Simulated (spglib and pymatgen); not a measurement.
Space group Pnma (No. 62); a = 7.260 Å, b = 4.323 Å, c = 7.789 Å, α = β = γ = 90.00°

```tsv
atom	site	symmetry	x	y	z
Li	4c	.m.	0.1520	0.2500	0.0695
Eu	4c	.m.	0.0108	0.2500	0.7009
P	4c	.m.	0.2753	0.2500	0.4031
```

Q: Decompose the zone-centre vibrations into irreducible representations and say which are IR or Raman active.

A: Point group mmm, 12 atoms in the primitive cell, 36 modes. Γ = 6Ag + 3B1g + 6B2g + 3B3g + 3Au + 6B1u + 3B2u + 6B3u. Acoustic: B1u + B2u + B3u. IR active: 5B1u + 2B2u + 5B3u. Raman active: 6Ag + 3B1g + 6B2g + 3B3g. Silent: 3Au. (Labels as in phonopy's character tables, standard setting.)

The structure is the DFT-relaxed one (GGA, GGA+U or r2SCAN) of Materials Project entry mp-1211143. (spglib and pymatgen; tolerance 0.01 Å.)
